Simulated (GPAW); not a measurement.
# Quasiparticle gap of AlSe (GaSe-type monolayer) in GPAW

Wanted: ground state, empty states, screening and self-energy for AlSe (GaSe-type monolayer).

Program: GPAW 26.7.0. Level of theory: LDA and many-body steps on it, plane waves. Results are calculated unless marked as measured.

## Step 1: Starting point

The cell holds 4 atoms: 2 Al and 2 Se. Its edges and angles: a = 3.674 Å, b = 3.674 Å, c = 15.400 Å, α = 90.0°, β = 90.0°, γ = 120.0°. Vacuum lies along c.

As a file:

```
Al Se
1.0
     3.67413    0.00000    0.00000
    -1.83707    3.18189    0.00000
     0.00000    0.00000   15.40000
Al Se
2 2
Direct
  0.33333 0.66667 0.57857
  0.33333 0.66667 0.42143
  0.66667 0.33333 0.64199
  0.66667 0.33333 0.35801
```

The start is a generated structure, not a measured one.

## Step 2: Relaxation

This step: GPAW 26.7.0; DFT, LDA, plane waves, PAW.

Gaps follow bond lengths, so the structure is brought to rest first.

run.py

```python
import json
import numpy as np
from gpaw.mpi import world
from ase import Atoms
from ase.constraints import FixSymmetry
from ase.filters import FrechetCellFilter
from ase.optimize import BFGS
from gpaw import GPAW, PW, FermiDirac

atoms = Atoms(['Al', 'Al', 'Se', 'Se'],
    cell=[[3.6741320000, 0.0000000000, 0.0000000000],
      [-1.8370660000, 3.1818916489, 0.0000000000],
      [0.0000000000, 0.0000000000, 15.4000000000]],
    scaled_positions=[[0.3333333333, 0.6666666667, 0.5785714286],
      [0.3333333333, 0.6666666667, 0.4214285714],
      [0.6666666667, 0.3333333333, 0.6419914286],
      [0.6666666667, 0.3333333333, 0.3580085714]],
    pbc=(True, True, False))
atoms.set_constraint(FixSymmetry(atoms))
atoms.calc = GPAW(mode=PW(550),
    xc='LDA',
    kpts={'size': (9, 9, 1), 'gamma': True},
    occupations=FermiDirac(0.02),
    convergence={'density': 1e-5},
    txt='relax.txt')
steps = []
opt = BFGS(FrechetCellFilter(atoms, mask=[1, 1, 0, 0, 0, 1]), logfile='bfgs.log')
opt.attach(lambda: steps.append([atoms.get_potential_energy(), atoms.cell[:], atoms.positions.copy(), atoms.get_forces()]))
converged = opt.run(fmax=0.03, steps=50)
res = {'converged': bool(converged), 'steps': steps, 'cell': atoms.cell[:], 'frac': atoms.get_scaled_positions()}

if world.rank == 0:
    with open('result.json', 'w') as f:
        json.dump(res, f, default=lambda x: x.tolist())
```

The run is started by

```
> mpirun -n 4 gpaw python run.py
```

Numbers of over 12 decimals in the logs are rounded to 6 here.

The log of the run:

```text
Step     Time          Energy          fmax
BFGS:    0       -18.882810        1.700017
BFGS:    1       -18.991419        1.363949
BFGS:    2       -19.169321        0.954545
[...]
BFGS:   10       -19.299511        0.100256
BFGS:   11       -19.300032        0.012733
```

Run time: 68 s. Hardware: 4 MPI ranks of Arm Neoverse V1, shared host; peak memory 0.98 GiB.

Step by step:

```
step  energy less that of the first step (eV)  largest force (eV/Å)
   1                                   0.0000                1.7000
   2                                  -0.1086                1.3639
   3                                  -0.2865                0.9545
   4                                  -0.3258                0.9033
   5                                  -0.3766                0.4613
   6                                  -0.3902                0.1368
   7                                  -0.3957                0.1131
   8                                  -0.3997                0.1882
   9                                  -0.4070                0.2851
  10                                  -0.4136                0.2463
  11                                  -0.4167                0.1003
  12                                  -0.4172                0.0127
```

The atoms that moved most (Å):

```
atom     dx     dy      dz  length
 Se3  0.000  0.000   0.259   0.259
 Se4  0.000  0.000  -0.259   0.259
 Al2  0.000  0.000  -0.070   0.070
 Al1  0.000  0.000   0.070   0.070
```

Final coordinates:

```cif
data_structure
_symmetry_space_group_name_H-M 'P 1'
_symmetry_Int_Tables_number 1
_cell_length_a 3.6921
_cell_length_b 3.6921
_cell_length_c 15.4000
_cell_angle_alpha 90.000
_cell_angle_beta 90.000
_cell_angle_gamma 120.000
_cell_volume 181.80
loop_
_atom_site_label
_atom_site_type_symbol
_atom_site_fract_x
_atom_site_fract_y
_atom_site_fract_z
_atom_site_occupancy
Al1 Al 0.33333 0.66667 0.58310 1
Al2 Al 0.33333 0.66667 0.41690 1
Se3 Se 0.66667 0.33333 0.65884 1
Se4 Se 0.66667 0.33333 0.34116 1
```

## Step 3: Ground state

The ground-state density comes first.

run.py

```python
import json
import numpy as np
from gpaw.mpi import world
from ase import Atoms
from gpaw import GPAW, PW, FermiDirac

atoms = Atoms(['Al', 'Al', 'Se', 'Se'],
    cell=[[3.6920636453, 0.0000000000, 0.0000000000],
      [-1.8460318227, 3.1974209092, 0.0000000000],
      [0.0000000000, 0.0000000000, 15.4000000000]],
    scaled_positions=[[0.3333333333, 0.6666666667, 0.5830988611],
      [0.3333333333, 0.6666666667, 0.4169011389],
      [0.6666666667, 0.3333333333, 0.6588380282],
      [0.6666666667, 0.3333333333, 0.3411619718]],
    pbc=(True, True, False))
calc = GPAW(mode=PW(450),
    xc='LDA',
    kpts={'size': (9, 9, 1), 'gamma': True},
    occupations=FermiDirac(0.001),
    nbands=-8,
    convergence={'density': 1e-6, 'bands': -3},
    maxiter=100,
    txt='gs.txt')
atoms.calc = calc
res = {'energy': atoms.get_potential_energy()}
kpts = calc.get_ibz_k_points()
res['kpts'] = kpts
res['eigenvalues'] = [calc.get_eigenvalues(kpt=k) for k in range(len(kpts))]
res['n_electrons'] = calc.get_number_of_electrons()
calc.write('gs.gpw')

if world.rank == 0:
    with open('result.json', 'w') as f:
        json.dump(res, f, default=lambda x: x.tolist())
```

The run is started by

```
> mpirun -n 4 gpaw python run.py
```

The log of the run:

```text
__  _  _
 | _ |_)|_||  |
 |__||  | ||/\| - 26.7.0

Input parameters:
  mode=PW(ecut=450.000000),
  convergence={'density': 1e-06, 'bands': -3},
  kpts=MonkhorstPack(size=(9, 9, 1), gamma=True),
  maxiter=100,
  nbands=-8,
  occupations=Occupations(name='fermi-dirac', width=0.001, fixmagmom=False),
  xc=XC(name='LDA')
  [... matrices ...]
Diagonalizing LCAO Hamiltonian
Converting LCAO to pw mode

           Se
        Al

        Al

           Se

Atoms  # Å, Bohr magnetons
|   | symbol |         x |        y |         z |    initial magnetic moments |
| 0 |     Al | -0.000000 | 2.131614 |  8.979722 | ( 0.0000,  0.0000,  0.0000) |
| 1 |     Al | -0.000000 | 2.131614 |  6.420278 | ( 0.0000,  0.0000,  0.0000) |
| 2 |     Se |  1.846032 | 1.065807 | 10.146106 | ( 0.0000,  0.0000,  0.0000) |
| 3 |     Se |  1.846032 | 1.065807 |  5.253894 | ( 0.0000,  0.0000,  0.0000) |

Unit cell  # Å
| periodic |         x |        y |         z |   lengths |     angles |
|      yes |  3.692064 | 0.000000 |  0.000000 |  3.692064 |  90.000000 |
|      yes | -1.846032 | 3.197421 |  0.000000 |  3.692064 |  90.000000 |
|       no |  0.000000 | 0.000000 | 15.400000 | 15.400000 | 120.000000 |

Number of symmetries: 12
Symmetry operations  # r_c * U_cc + t_c -> r_c
|    | kind |            matrix            |
|  0 |  σ   |  1, 1, 0,  0,-1, 0,  0, 0, 1 |
|  1 |  C2  |  1, 1, 0,  0,-1, 0,  0, 0,-1 |
|  2 |  E   |  1, 0, 0,  0, 1, 0,  0, 0, 1 |
|  3 |  σ   |  1, 0, 0,  0, 1, 0,  0, 0,-1 |
|  4 |  C3  |  0, 1, 0, -1,-1, 0,  0, 0, 1 |
|  5 |  S3  |  0, 1, 0, -1,-1, 0,  0, 0,-1 |
|  6 |  σ   |  0,-1, 0, -1, 0, 0,  0, 0, 1 |
|  7 |  C2  |  0,-1, 0, -1, 0, 0,  0, 0,-1 |
|  8 |  σ   | -1, 0, 0,  1, 1, 0,  0, 0, 1 |
|  9 |  C2  | -1, 0, 0,  1, 1, 0,  0, 0,-1 |
| 10 |  C3  | -1,-1, 0,  1, 0, 0,  0, 0, 1 |
| 11 |  S3  | -1,-1, 0,  1, 0, 0,  0, 0,-1 |

BZ-sampling:
  Number of BZ points: 81
  Number of IBZ points: 12

  Monkhorst-Pack size: [9, 9, 1]
  Monkhorst-Pack shift: [0, 0, 0]

K-points  # in reciprocal-cell coordinates
|     |                                coordinates |     weight |
|   0 | (  0.00000000,   0.00000000,   0.00000000) | 0.01234568 |
|   1 | (  0.11111111,   0.00000000,   0.00000000) | 0.07407407 |
|   2 | (  0.22222222,  -0.11111111,   0.00000000) | 0.07407407 |
|   3 | (  0.22222222,   0.00000000,   0.00000000) | 0.07407407 |
|   4 | (  0.33333333,  -0.11111111,   0.00000000) | 0.14814815 |
|   5 | (  0.33333333,   0.00000000,   0.00000000) | 0.07407407 |
|   6 | (  0.33333333,   0.33333333,   0.00000000) | 0.02469136 |
|   7 | (  0.44444444,  -0.22222222,   0.00000000) | 0.07407407 |
|   8 | (  0.44444444,  -0.11111111,   0.00000000) | 0.14814815 |
|   9 | (  0.44444444,   0.00000000,   0.00000000) | 0.07407407 |
| ... |                                            |            |
|  11 | (  0.44444444,   0.44444444,   0.00000000) | 0.07407407 |

Plane wave coefficients: 3973
Cutoff: 450.000000 eV

Spin-components: 1 (collinear spins)
Bands:           17
Projectors:      20
Spin-degeneracy: 2
Datatype:        complex128

  Storage: CPU
  Wave functions: 12_863_424 bytes (3_215_856 per core)
  Projectors: 17_403_456 bytes (4_350_864 per core)
  [... matrices ...]
Parallelization:
  kpt:    4
  domain: 1
  band:   1

Density:
  Valence electrons: 18.0
  Components: 1
  Grid points: [20 20 80]
  Charge: 0.0  # |e|

Potential:
  Grid points: [20 20 80]

species:
  Al:
    name:    Aluminium
    Z:       13.0
    valence: 3
    core:    10
    charge:  0.0  # [|e|]
    compensation charges:
      type: gauss
      rc: 0.34  # [Å]
      lmax: 2
    cutoffs:
      filter: 1.91  # [Å]
      core: 2.36  # [Å]
    projectors
    | kind |    occ | energy [eV] | rcut [Å] |
    |   3s |  2.000 |      -7.830 |    1.085 |
    |   3p |  1.000 |      -2.783 |    1.085 |
    |    s |        |      19.382 |    1.085 |
    |    p |        |      24.428 |    1.085 |
    |    d |        |       0.000 |    1.085 |

    Using partial waves for Al as LCAO basis

  Se:
    name:    Selenium
    Z:       34.0
    valence: 6
    core:    28
    charge:  0.0  # [|e|]
    compensation charges:
      type: gauss
      rc: 0.27  # [Å]
      lmax: 2
    cutoffs:
      filter: 1.77  # [Å]
      core: 2.67  # [Å]
    projectors
    | kind |    occ | energy [eV] | rcut [Å] |
    |   4s |  2.000 |     -17.472 |    0.847 |
    |   4p |  4.000 |      -6.656 |    1.005 |
    |    s |        |       9.739 |    0.847 |
    |    p |        |      20.555 |    1.005 |
    |    d |        |       0.000 |    0.847 |

    Using partial waves for Se as LCAO basis

Reference energy: -145191.189896  # eV

eigensolver:
  PPCG
  Converge bands: -3
  niter=2

density mixing:
  MSR1-Mixer
  Pratt-step length: 0.05
  Maximum mixing coefficient: 0.75
  Old densities: 10
  SVD Regularization: 0.005
  Good broyden scale: 1.0
  Trust region scale: 1.0
  Backstep threshold: 4.0
  History deletion threshold: 6.0
  Fourier metric: weight=20.0, sigma=0.015

occupation numbers:
  Fermi-Dirac:
    width: 0.0010  # eV

poisson solver:
  ecut: 3600.000000  # eV

xc functional:
  name: None

Initialization done in: 0.841 s

convergence criteria:
- Maximum integral of absolute [dens]ity change: 1e-06 electrons / valence electron
- Maximum [total energy] change in last 3 cyles: 0.0005 eV / valence electron
- Maximum integral of absolute [eigenst]ate change: 4e-08 eV^2 / valence electron
maximum number of iterations: 100

SCF iterations
|iter     |     time |      energy | eigst |  dens |
|iter:   1|  |  -19.555994 | +0.51 |       |
|iter:   2|  |  -19.529768 | -0.82 | -0.93 |
|iter:   3|  |  -19.298943 | -1.18 | -0.96 |
|iter:   4|  |  -19.302745 | -2.00 | -1.58 |
|iter:   5|  |  -19.291712 | -2.39 | -1.86 |
|iter:   6|  |  -19.290525 | -3.45 | -2.22 |
|iter:   7|  |  -19.290555c| -4.50 | -2.82 |
|iter:   8|  |  -19.290558c| -5.23 | -3.64 |
|iter:   9|  |  -19.290559c| -5.81 | -4.13 |
|iter:  10|  |  -19.290559c| -6.37 | -4.68 |
|iter:  11|  |  -19.290559c| -6.95 | -5.15 |
|iter:  12|  |  -19.290559c| -7.39 | -5.53 |
|iter:  13|  |  -19.290559c| -7.65c| -6.08c|

Converged in 13 steps
SCF loop duration: 3.928 s (0.302 s/step)
Energy contributions relative to reference atoms: (reference = -145191.189896)
  [... matrices ...]
Energy contributions:
  Kinetic:          33.095322
  Coulomb:         -30.049480
  Zero:             -0.067315
  External:          0.000000
  Xc:              -22.269086
  Entropy:          -0.000000
  Spinorbit:         0.000000
  ----------------------------
  Free energy:     -19.290559
  Extrapolated:    -19.290559

dipole moment: (-0.118875, 0.068662, 0.000108)  # |e|*Ang

Fermi level: 0.250
Eigenvalues  # (at kpt = [0.000, 0.000, 0.000])
| band index |      eig [eV] | occ [0-2] |
|          0 |       -14.276 |     2.000 |
|          1 |       -14.184 |     2.000 |
|          2 |        -6.300 |     2.000 |
|          3 |        -4.157 |     2.000 |
|          4 |        -1.626 |     2.000 |
|          5 |        -1.626 |     2.000 |
|          6 |        -1.558 |     2.000 |
|          7 |        -1.558 |     2.000 |
|          8 |        -1.162 |     2.000 |
|          9 |         2.050 |     0.000 |
|         10 |         2.740 |     0.000 |
|         11 |         4.268 |     0.000 |
|         12 |         4.268 |     0.000 |
|         13 |         4.515 |     0.000 |
|         14 |         4.642 |     0.000 |
|         15 |         5.271 |     0.000 |
|         16 |         5.271 |     0.000 |

Gap: 1.992 eV
Transition (v -> c):
  (s=0, k=2, n=8, [0.22, -0.11, 0.00]) -> (s=0, k=6, n=9, [0.33, 0.33, 0.00])
Direct/indirect transitions are different
Direct gap: 2.598 eV
Transition at: (s=0, k=5, n=8, [0.33, 0.00, 0.00])
vacuum-level: 5.121  # V
# Writing to gs.gpw (mode='')
  [... matrices ...]
```

Elapsed: 6.6 s, on 4 MPI ranks; peak memory 0.73 GiB; 26 s of CPU time.

This step gave:

| Property | Result |
| --- | --- |
| total energy | -19.29 eV |
| gap | 1.992 eV |
| k of the valence top | 0.2222, -0.1111, 0 |
| k of the conduction bottom | 0.3333, 0.3333, 0 |
| least direct gap | 2.598 eV |

The gap is indirect, with the least direct gap 0.61 eV higher.

## Step 4: Bands along the symmetry lines

The cheap functional maps the bands first; the places of the edges decide which points the dearer methods must see.

run.py

```python
import json
import numpy as np
from gpaw.mpi import world
from gpaw import GPAW

path = [[0.000000, 0.000000, 0.000000],
    [0.062500, 0.000000, 0.000000],
    [0.125000, 0.000000, 0.000000],
    [0.187500, 0.000000, 0.000000],
    [0.250000, 0.000000, 0.000000],
    [0.312500, 0.000000, 0.000000],
    [0.375000, 0.000000, 0.000000],
    [0.437500, 0.000000, 0.000000],
    [0.500000, 0.000000, 0.000000],
    [0.479167, 0.041667, 0.000000],
    [0.458333, 0.083333, 0.000000],
    [0.437500, 0.125000, 0.000000],
    [0.416667, 0.166667, 0.000000],
    [0.395833, 0.208333, 0.000000],
    [0.375000, 0.250000, 0.000000],
    [0.354167, 0.291667, 0.000000],
    [0.333333, 0.333333, 0.000000],
    [0.291667, 0.291667, 0.000000],
    [0.250000, 0.250000, 0.000000],
    [0.208333, 0.208333, 0.000000],
    [0.166667, 0.166667, 0.000000],
    [0.125000, 0.125000, 0.000000],
    [0.083333, 0.083333, 0.000000],
    [0.041667, 0.041667, 0.000000],
    [0.000000, 0.000000, 0.000000]]
calc = GPAW('gs.gpw').fixed_density(kpts=path,
    symmetry='off',
    nbands=19,
    convergence={'bands': 15},
    txt='bands.txt')
res = {}
kpts = calc.get_ibz_k_points()
res['kpts'] = kpts
res['eigenvalues'] = [calc.get_eigenvalues(kpt=k) for k in range(len(kpts))]
res['n_electrons'] = calc.get_number_of_electrons()

if world.rank == 0:
    with open('result.json', 'w') as f:
        json.dump(res, f, default=lambda x: x.tolist())
```

The run is started by

```
> mpirun -n 4 gpaw python run.py
```

The log of the run:

```text
Diagonalizing LCAO Hamiltonian
Converting LCAO to pw mode
convergence criteria:
- Maximum integral of absolute [eigenst]ate change: 4e-08 eV^2 / valence electron
maximum number of iterations: 100

SCF iterations
|iter     |     time |      energy | eigst |  dens |
|iter:   1|  |             | +0.60 |       |
|iter:   2|  |             | -0.50 |       |
|iter:   3|  |             | -1.16 |       |
[...]
|iter:  12|  |             | -6.84 |       |
|iter:  13|  |             | -7.28 |       |
|iter:  14|  |             | -7.77c|       |
SCF steps: 14
  __  _  _
 | _ |_)|_||  |
 |__||  | ||/\| - 26.7.0

Input parameters:
  mode=PW(ecut=450.000000),
  convergence={'bands': 15},
  gpts=array([20, 20, 80]),
  kpts=KPoints(kpts=array([[0.      , 0.      , 0.      ],
         [0.0625  , 0.      , 0.      ],
         [0.125   , 0.      , 0.      ],
         [0.1875  , 0.      , 0.      ],
[...]
[0.479167, 0.041667, 0.      ],
         [0.458333, 0.083333, 0.      ],
[...]
[0.416667, 0.166667, 0.      ],
[...]
[0.25    , 0.25    , 0.      ],
[...]
[0.125   , 0.125   , 0.      ],
         [0.083333, 0.083333, 0.      ],
         [0.041667, 0.041667, 0.      ],
         [0.      , 0.      , 0.      ]])),
  maxiter=100,
  nbands=19,
  occupations=Occupations(name='fermi-dirac', width=0.001, fixmagmom=False),
  parallel={},
  symmetry=Symmetry(point_group=False, time_reversal=False),
  xc=XC(name='LDA')
  [... matrices ...]
timing:  # [seconds]
  Total: 0.025  # ━━━━━━━━━━━━━━━━━━━━━━━━━━━━━━━━━━━━━━━━━━━━━━━━━━━━━━━━━━━
```

Wall time 10 s (4 MPI ranks); peak memory 0.8 GiB.

This step gave:

```
gap                        : 1.974 eV
k of the valence top       : 0.125, 0.125, 0
k of the conduction bottom : 0.5, 0, 0
least direct gap           : 2.632 eV
```

The gap is 1.974 eV, −0.018 eV from the run before at this level.

Electronic bands along the path, in eV, zero at the top of the highest filled band:

```
  point  band 6  band 7  band 8  band 9  band 10  band 11  band 12  band 13
      Γ   -0.68   -0.61   -0.61   -0.22     2.99     3.68     5.21     5.21
halfway   -2.37   -1.38   -1.28   -0.04     2.93     3.89     5.09     5.26
      M   -1.90   -1.78   -1.74   -1.00     1.97     3.11     3.82     4.21
halfway   -2.87   -2.38   -1.61   -0.92     2.31     3.88     4.45     4.88
      K   -3.80   -2.15   -1.49   -0.94     1.98     4.24     4.28     5.21
halfway   -2.24   -2.07   -1.89   -0.05     3.37     4.47     4.77     5.47
      Γ   -0.68   -0.61   -0.61   -0.22     2.99     3.68     5.21     5.21
```

## Step 5: Empty states on the mesh, 9×9×1 mesh, 305 bands

The sums over transitions need many empty states on a uniform mesh; this step solves for them.

run.py

```python
import json
import numpy as np
from gpaw.mpi import world
from gpaw import GPAW

calc = GPAW('gs.gpw').fixed_density(kpts={'size': (9, 9, 1), 'gamma': True},
    parallel={'domain': 1, 'band': 1},
    txt='nscf.txt')
calc.diagonalize_full_hamiltonian(nbands=305)
calc.write('full.gpw', mode='all')
res = {}
kpts = calc.get_ibz_k_points()
res['kpts'] = kpts
res['eigenvalues'] = [calc.get_eigenvalues(kpt=k) for k in range(len(kpts))]
res['n_electrons'] = calc.get_number_of_electrons()

if world.rank == 0:
    with open('result.json', 'w') as f:
        json.dump(res, f, default=lambda x: x.tolist())
```

The run is started by

```
> mpirun -n 4 gpaw python run.py
```

The log of the run:

```text
Diagonalizing LCAO Hamiltonian
Converting LCAO to pw mode
convergence criteria:
- Maximum integral of absolute [eigenst]ate change: 4e-08 eV^2 / valence electron
maximum number of iterations: 100

SCF iterations
|iter     |     time |      energy | eigst |  dens |
|iter:   1|  |             | +0.52 |       |
|iter:   2|  |             | -0.80 |       |
|iter:   3|  |             | -1.48 |       |
[...]
|iter:  24|  |             | -7.26 |       |
|iter:  25|  |             | -7.32 |       |
|iter:  26|  |             | -7.53c|       |
SCF steps: 26
  __  _  _
 | _ |_)|_||  |
 |__||  | ||/\| - 26.7.0

Input parameters:
  mode=PW(ecut=450.000000),
  convergence={'density': 1e-06, 'bands': -3},
  gpts=array([20, 20, 80]),
  kpts=MonkhorstPack(size=(9, 9, 1), gamma=True),
  maxiter=100,
  nbands=17,
  occupations=Occupations(name='fermi-dirac', width=0.001, fixmagmom=False),
  parallel={'domain': 1, 'band': 1},
  xc=XC(name='LDA')
Matrix size: 3971x3971
# Writing to full.gpw (mode='all')
  [... matrices ...]

timing:  # [seconds]
  Total: 153.915  # ━━━━━━━━━━━━━━━━━━━━━━━━━━━━━━━━━━━━━━━━━━━━━━━━━━━━━━━━━
```

Run time: 2.7 min. Hardware: 4 MPI ranks; peak memory 5.9 GiB; 11 min of CPU time.

This step gave:

```
gap                                                           : 1.992 eV
k of the valence top                                          : 0.2222, -0.1111, 0
k of the conduction bottom                                    : 0.3333, 0.3333, 0
least direct gap                                              : 2.598 eV
k points computed                                             : 12
lowest point of the top converged band, above the valence top : 77.1279 eV
```

On this mesh the gap is 1.992 eV.

(Part 1 of 2 ends here.)

[Paths, hosts, dates, memory and timing lines, banners, echoed tables and standing remarks are left out of the program output.]

[Logs are printed without paths, hosts, clocks, repeated set-up lines and the standing remarks that a program may print on its own settings, such as how far it seeks lower states.]

[Runs of the session that timed out or met a known fault of the program may be left out.]

[Hosts, paths, dates, database ids (printed as entryN), source tags and the programs' standing remarks are cut or masked in the printed files.]
